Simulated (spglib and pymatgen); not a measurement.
Simulated powder pattern, Co Kα, λ = 1.79026 Å (kinematic, ideal powder, no thermal factors, no anomalous dispersion; the 14 strongest lines at most, above 1 %, up to 2θ = 90°):

```tsv
2θ (°)	I/Imax (%)
27.10	32
41.44	33
41.82	100
44.04	16
50.87	39
58.58	8.8
62.06	8.8
67.62	16
69.52	17
74.80	13
79.45	18
84.28	7.8
89.33	4.1
89.58	25
```

Task: Which structure gives this pattern?
A) Tb(SiRu)2, I4/mmm (No. 139), a = b = 4.1682 Å, c = 9.5504 Å, α = β = γ = 90.00°
B) TbCoSi3, I4mm (No. 107), a = b = 4.0398 Å, c = 9.4910 Å, α = β = γ = 90.00°
C) Tb(CoSi)2, I4/mmm (No. 139), a = b = 3.8582 Å, c = 9.7234 Å, α = β = γ = 90.00°
D) Tb(PRu)2, I4/mmm (No. 139), a = b = 4.0377 Å, c = 9.5563 Å, α = β = γ = 90.00°

Result: A, Tb(SiRu)2, I4/mmm (No. 139), a = b = 4.1682 Å, c = 9.5504 Å, α = β = γ = 90.00°

Other candidates: Tb(CoSi)2, DFT-relaxed, Materials Project mp-3292; Tb(PRu)2, DFT-relaxed, Materials Project mp-570554; TbCoSi3, DFT-relaxed, Materials Project mp-1069044.

The structure is the DFT-relaxed one (GGA, GGA+U or r2SCAN) of Materials Project entry mp-3678. Analysis: spglib and pymatgen, 0.01 Å.
